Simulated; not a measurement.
A run for the program: R-CCSD(T)/cc-pV(T+d)Z on CH6Si2 (SMILES C[Si][SiH3]), a point of a torsion scan. Files ending in .json are basis or fitting sets from the Basis Set Exchange.

Input for the program:
```yaml
crystal:
  periodic: [false, false, false]
  atoms:
    - {symbol: C, position_ang: [1.76918028, -0.11262431, 0.01654610]}
    - {symbol: Si, position_ang: [0.32477164, 0.75973171, -0.92404892]}
    - {symbol: Si, position_ang: [-1.63614411, 0.25082986, 0.15042053]}
    - {symbol: H, position_ang: [2.28569815, -0.80022916, -0.65050983]}
    - {symbol: H, position_ang: [2.50459230, 0.62317766, 0.33637658]}
    - {symbol: H, position_ang: [1.46525210, -0.67659617, 0.89787689]}
    - {symbol: H, position_ang: [-1.91423595, -0.58845764, 1.33098447]}
    - {symbol: H, position_ang: [-2.51594358, -0.31455584, -0.89032060]}
    - {symbol: H, position_ang: [-2.23059653, 1.55384688, 0.50570226]}
basis:
  gaussian:
    orbitals: cc-pV_T+d_Z.json
magnetization: {spin_polarized: false}
correlation: {method: ccsd_t, electrons: outside_noble_gas}
scf: {lower_state_search: off}
```

Task: Predict the final total energy.

Result: -619.6789 hartree (reference determinant -619.1956, T1 diagnostic 0.014).

Task: How many basis functions does it have, and what does it roughly cost on one machine?

Result: 192 functions; very roughly 30 core-seconds.
